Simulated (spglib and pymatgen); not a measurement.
Simulated powder pattern, Cu Kα, λ = 1.54184 Å (kinematic, ideal powder, no thermal factors, no anomalous dispersion; the 14 strongest lines at most, above 1 %, up to 2θ = 90°):

```tsv
2θ (°)	I/Imax (%)
15.24	100
15.56	98
17.87	34
25.23	33
28.69	28
29.66	16
30.76	26
31.41	44
31.45	24
31.73	46
35.78	65
36.19	48
48.56	25
51.80	29
```

Problem. Pick the candidate that matches the pattern.
A. K4Mn(MoO4)3, P-1 (No. 2), a = 7.9739 Å, b = 10.1278 Å, c = 10.3236 Å, α = 92.83°, β = 106.87°, γ = 106.32°
B. K2ReCl5O, Pnma (No. 62), a = 13.5470 Å, b = 10.1846 Å, c = 6.9673 Å, α = β = γ = 90.00°
C. K2MoCl5O, Pnma (No. 62), a = 13.8330 Å, b = 10.0386 Å, c = 7.1298 Å, α = β = γ = 90.00°
D. KSbMoO5, P2₁/c (No. 14), a = 9.3058 Å, b = 11.7217 Å, c = 5.8292 Å, α = γ = 90.00°, β = 107.91°

Solution. C, K2MoCl5O, Pnma (No. 62), a = 13.8330 Å, b = 10.0386 Å, c = 7.1298 Å, α = β = γ = 90.00°

Other candidates: K4Mn(MoO4)3, DFT-relaxed, Materials Project mp-558825; K2ReCl5O, DFT-relaxed, Materials Project mp-556347; KSbMoO5, DFT-relaxed, Materials Project mp-561478.

Coordinates from mp-559914 of the Materials Project (computed, not measured). By spglib and pymatgen, symprec 0.01 Å.
